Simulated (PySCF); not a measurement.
Gas-phase reaction: Si2O2 ⇌ SiO2 + Si

Method: PySCF energies plus ideal-gas RRHO corrections (1 bar). † marks an energy on the PBE0/def2-TZVP geometry and frequencies; other levels use their own. Open shells (unrestricted): Si (multiplicity 3); the rest are closed-shell singlets. Spin-orbit splitting is ignored; it lowers the true energy and changes the entropy of Si. B3LYP is the form with VWN-RPA correlation. Si2O2: computed as isolated molecules; such fragments, hydroxides, amides, oligomers or adducts are transient or little studied in the gas.

BLYP/def2-TZVP† gives ΔH°(298 K) = 538 kJ.

What do B3LYP/def2-TZVP†, ωB97X-V/def2-TZVP†, PBE0/def2-TZVP give?

B3LYP/def2-TZVP†: 570 kJ; ωB97X-V/def2-TZVP†: 611 kJ; PBE0/def2-TZVP: 586 kJ. For scale, ΔH°(298 K) is 538 kJ at this level, 625 kJ at ωB97M-V/def2-TZVP†, and runs from 309 to 642 kJ over the 20 levels computed.
